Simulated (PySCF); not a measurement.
Gas-phase reaction: Sn2O2 + S2O → 2 SnS + 3 O

Energies from PySCF (xtb for GFN2), thermal terms from the rigid-rotor harmonic-oscillator model, ideal gas at 1 bar. † marks an energy on the PBE0/def2-TZVP geometry and frequencies; other levels use their own. MP2 and CCSD(T) freeze the core. Open shells (unrestricted): O (multiplicity 3); the rest are closed-shell singlets. GFN2 has no spin-polarisation term. Spin-orbit splitting is ignored; it lowers the true energy and changes the entropy of O. Sn: scalar-relativistic def2 core potential, no spin-orbit coupling. Sn2O2: computed as isolated molecules; such fragments, hydroxides, amides, oligomers or adducts are transient or little studied in the gas. MP2 isn't extrapolated to the basis-set limit. CCSD(T) isn't extrapolated to the basis-set limit. Warning, large T1 diagnostic: S2O, SnS (CCSD(T)/def2-SVP†).

| level | ΔH°(298 K), kJ |
|---|---|
| CCSD(T)/def2-SVP† | ? |
| GFN2-xTB | 2231 |
| MP2/def2-SVP† | ? |
| PBE/def2-TZVP† | 1368 |
| PBE0/def2-SVP† | ? |
| LDA/def2-TZVP† | 1669 |
| ωB97M-V/def2-TZVP† | 1268 |

Some entries are withheld; supply them.


- CCSD(T)/def2-SVP†, ΔH°(298 K), kJ: 994
- MP2/def2-SVP†, ΔH°(298 K), kJ: 1125
- PBE0/def2-SVP†, ΔH°(298 K), kJ: 1112
